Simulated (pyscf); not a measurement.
Optimised with ωB97X-D3(BJ)/def2-SVP in PySCF.

### Question
For the elementary gas-phase step F–B(F)–Cl + F–Ti(Cl)(Cl)–Cl → boron trifluoride (F–B(F)–F) + titanium tetrachloride (Cl–Ti(Cl)(Cl)–Cl) (singlet surface; B–Cl, F–Ti broken, B–F, Cl–Ti formed), what barrier and reaction energy does HF/def2-TZVP give, measured from the separated reactants?

### Answer
ΔE‡ = 13.6 kcal/mol, ΔE = -12.1 kcal/mol. ωB97M-D3(BJ)/def2-TZVP gives 3.4 kcal/mol and -9.8 kcal/mol. Zero-point energy shifts the barrier by +0.3 kcal/mol. It is a four-centre exchange, with an imaginary mode of 116i cm⁻¹. This is the saddle that the search found; another between the same sides may lie lower.
